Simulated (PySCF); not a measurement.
Ligand exchange on a metal centre used in film growth or etching (Sc N(CH3)2-Br). All species are isolated molecules in the gas phase. One relaxed conformer stands for each flexible species; it need not be the lowest.

Computed with B3LYP-D3(BJ)/def2-TZVP // PBE-D3(BJ)/def2-SVP in PySCF. B3LYP has the VWN-RPA correlation part, as in Gaussian. 

```
species                                             charge on the central atom (meta-Löwdin) (e)  HOMO–LUMO gap (eV)
--------------------------------------------------  --------------------------------------------  ------------------
0 of 3 N(CH3)2 replaced by Br ([Sc(N(CH3)2)3])                                        (withheld)                4.01
1 of 3 N(CH3)2 replaced by Br ([Sc(N(CH3)2)2(Br)])                                          1.16                4.14
2 of 3 N(CH3)2 replaced by Br ([Sc(N(CH3)2)(Br)2])                                          1.20                4.13
3 of 3 N(CH3)2 replaced by Br ([Sc(Br)3])                                             (withheld)                4.62
```

Problem. Complete the blanks.

Solution. 
- 0 of 3 N(CH3)2 replaced by Br ([Sc(N(CH3)2)3]), charge on the central atom (meta-Löwdin) (e): 1.14
- 3 of 3 N(CH3)2 replaced by Br ([Sc(Br)3]), charge on the central atom (meta-Löwdin) (e): 1.23
